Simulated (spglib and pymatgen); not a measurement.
An unreduced description of a crystal follows.

```
SrCuO2
1.0
    1.79735    -8.10157     0.00000
    0.00000    16.20314     3.92120
    0.00000   -16.20314     0.00000
Cu O Sr
2 4 2
Cartesian
  0.72521  -8.82350   1.76223
  0.72521   5.34290   3.72283
  0.72521  -6.93178   1.76223
  0.72521 -10.71538   1.76223
  0.72521   3.45119   3.72283
  0.72521   7.23478   3.72283
  0.72521   0.97292   3.72283
  0.72521  -4.45351   1.76223
```

Q: Determine the space group and list the independent atoms.

A: Orthorhombic, point group mmm, Pearson symbol oS16; the primitive cell holds 8 atoms. Sites, in one of the equivalent choices of origin:

Space group Cmcm (No. 63); a = 3.5947 Å, b = 16.2031 Å, c = 3.9212 Å, α = β = γ = 90.00°

```tsv
atom	site	symmetry	x	y	z
Sr	4c	m2m	0.0000	0.3325	0.2500
Cu	4c	m2m	0.0000	0.0629	0.2500
O	4c	m2m	0.0000	0.1796	0.2500
O	4c	m2m	0.0000	0.0539	0.7500
```

Coordinates from mp-5787 of the Materials Project (computed, not measured). (spglib and pymatgen; tolerance 0.01 Å.)
